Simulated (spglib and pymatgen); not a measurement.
Li4Mg: trigonal, a = 3.0675 Å, b = 3.0675 Å, c = 38.2838 Å, α = 90.00°, β = 90.00°, γ = 120.00°.

Question: Compute d for (2 0 -1) and (123) and their interplanar angle.

Answer: d(2 0 -1) = 1.327 Å, d(123) = 1.001 Å, angle between normals 41.4°; both lie in the zone [2 -7 4].

Question: Compute d for (0 1 -1) and (-1 0 1) and their interplanar angle.

Answer: d(0 1 -1) = 2.650 Å, d(-1 0 1) = 2.650 Å, angle between normals 120.2°; both lie in the zone [111].

Question: Compute d for (3 -2 2) and (211) and their interplanar angle.

Answer: d(3 -2 2) = 1.003 Å, d(211) = 1.004 Å, angle between normals 60.0°; both lie in the zone [-4 1 7].

Coordinates from mp-1222419 of the Materials Project (computed, not measured). Analysis: spglib and pymatgen, 0.01 Å.
